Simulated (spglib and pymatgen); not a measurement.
## KTl(SO4)2: one structure

Space group R32, hexagonal axes (No. 155); a = b = 4.9686 Å, c = 26.1749 Å, α = β = 90.00°, γ = 120.00°

| atom | site | symmetry | x | y | z |
|---|---|---|---|---|---|
| K | 3b | 32 | 0.0000 | 0.0000 | 0.5000 |
| Tl | 3a | 32 | 0.0000 | 0.0000 | 0.0000 |
| S | 6c | 3. | 0.0000 | 0.0000 | 0.2583 |
| O | 18f | 1 | 0.3762 | 0.3228 | 0.0558 |
| O | 6c | 3. | 0.0000 | 0.0000 | 0.2023 |

Q: Which lines does a powder of this crystal give with Cu Kα radiation (λ = 1.54184 Å)?

A: Simulated powder pattern, Cu Kα, λ = 1.54184 Å (kinematic, ideal powder, no thermal factors, no anomalous dispersion; the 30 strongest lines at most, above 1 %, up to 2θ = 90°):

```tsv
2θ (°)	I/Imax (%)	hkl
10.14	78	(0003)
20.36	7.2	(0006)
20.92	34	(1 0 -1 1)
21.74	18	(0 1 -1 2)
24.76	100	(1 0 -1 4)
26.82	18	(0 1 -1 5)
31.70	13	(1 0 -1 7)
34.44	29	(0 1 -1 8)
36.16	30	(1 1 -2 0)
37.65	9.9	(1 1 -2 3)
40.33	11	(1 0 -1 10)
41.85	20	(1 1 -2 6)
42.14	5.9	(0 2 -2 1)
42.59	6.3	(2 0 -2 2)
43.46	9.2	(0 1 -1 11)
44.32	15	(0 2 -2 4)
45.59	6.9	(2 0 -2 5)
48.17	12	(1 1 -2 9)
50.79	9.6	(2 0 -2 8)
53.43	5.3	(0 1 -1 14)
56.11	15	(1 1 -2 12)
56.71	5.5	(2 1 -3 1)
57.07	5.3	(1 2 -3 2)
58.48	15	(2 1 -3 4)
59.52	5.6	(1 2 -3 5)
60.55	5.3	(1 0 -1 16)
63.92	9.3	(1 2 -3 8)
65.03	8.5	(3 0 -3 0)
65.35	5.7	(1 1 -2 15)
82.09	6.8	(1 3 -4 4)
```

Coordinates from mp-1211257 of the Materials Project (computed, not measured). By spglib and pymatgen, symprec 0.01 Å.
